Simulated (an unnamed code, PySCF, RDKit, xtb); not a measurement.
Pair of molecules: FH2Sb (SMILES [F][SbH2]) (first 4 atoms) with FH2Sb (SMILES [F][SbH2]); geometry from B3LYP-D3(BJ)/def2-TZVP, rigid monomers moved along the line of their centres of mass till F1···Sb6 is 3.31 Å.
(charge 0, multiplicity 1):
```json
[
 {"atom": "F", "x (Å)": "1.0039", "y (Å)": "-0.0292", "z (Å)": "0.9128"},
 {"atom": "Sb", "x (Å)": "-0.7070", "y (Å)": "-0.0093", "z (Å)": "-0.0477"},
 {"atom": "H", "x (Å)": "-1.1484", "y (Å)": "-1.5950", "z (Å)": "0.4409"},
 {"atom": "H", "x (Å)": "0.0398", "y (Å)": "-0.6568", "z (Å)": "-1.4681"},
 {"atom": "F", "x (Å)": "-0.8947", "y (Å)": "0.1060", "z (Å)": "3.2538"},
 {"atom": "Sb", "x (Å)": "0.7816", "y (Å)": "-0.2586", "z (Å)": "4.2062"},
 {"atom": "H", "x (Å)": "0.9016", "y (Å)": "-1.8759", "z (Å)": "3.6422"},
 {"atom": "H", "x (Å)": "-0.0856", "y (Å)": "-0.8105", "z (Å)": "5.5983"}
]
```

| level | interaction energy (kcal/mol) | cost |
|---|---|---|
| UFF | -0.35 | - |
| GFN-FF | -2.85 | - |
| GFN1-xTB | -8.27 | - |
| HF/STO-3G (no counterpoise) | -2.04 | - |
| HF/3-21G (no counterpoise) | -13.29 | - |
| HF/def2-SVPD | -4.87 | - |
| HF/def2-TZVPPD | -4.73 | - |
| PBE-D3(BJ)/def2-TZVPPD | -5.67 | ×1 |
| r2SCAN/def2-TZVPPD | -5.65 | ×2 |
| r2SCAN-D3(BJ)/def2-TZVPPD | -6.20 | ×2 |
| r2SCAN-D4/def2-TZVPPD | -6.16 | ×2 |
| B3LYP/3-21G (no counterpoise) | -14.28 | - |
| B3LYP/LANL2DZ (no counterpoise) | -7.50 | - |
| B3LYP/def2-TZVPPD | -3.95 | ×1 |
| B3LYP-D3(BJ)/def2-TZVPPD | -6.71 | ×1 |
| B3LYP-D4/def2-TZVPPD | -6.82 | ×1 |
| PBE0-D4/def2-TZVPPD | -6.28 | ×1 |
| wB97X-V/def2-TZVPPD | -6.46 | ×4 |
| MP2/CBS(def2-SVPD, def2-TZVPPD) | -5.83 | - |
| MP2/CBS(def2-SVPD, def2-TZVPPD) + ΔCCSD(T)/def2-SVPD | -5.94 | ×8 |

The rows run from -14.28 (B3LYP/3-21G (no counterpoise)) to -0.35 kcal/mol (UFF). The dispersion term adds -0.55 in r2SCAN-D3(BJ), -0.51 in r2SCAN-D4, -2.76 in B3LYP-D3(BJ). The 3 functionals in def2-TZVPPD without D3 or D4 span 2.51, from wB97X-V to B3LYP.

Monomers are frozen at their geometry in the pair; levels with a basis set take the counterpoise correction. Rows marked so take none. RDKit's UFF carries no charges.

Correlated levels freeze the cores. Filled d and f shells under p-block atoms count as core. CBS: X⁻³ extrapolation of the correlation energy, Hartree–Fock from the larger set. Rows in 3-21G, LANL2DZ, STO-3G carry no dispersion term and start afresh at each structure; the Pople sets are all-electron and without relativity. LANL2DZ brings its own core potentials from Na on.

Run with the unnamed code (Gaussian orbitals); PySCF for 3-21G rows, LANL2DZ rows, STO-3G rows, the dispersion terms; RDKit for the force fields; xtb for the GFN methods. Values without a source in brackets are computed. In def2 rows elements past Kr take small-core potentials, without spin–orbit coupling.

Costs are rough ratios of core time to PBE/def2-TZVPPD (about 11 s over the structures, on one shared machine); a dash marks a level with no comparable run of its own.

The unnamed code is a quantum-chemistry and plane-wave program.
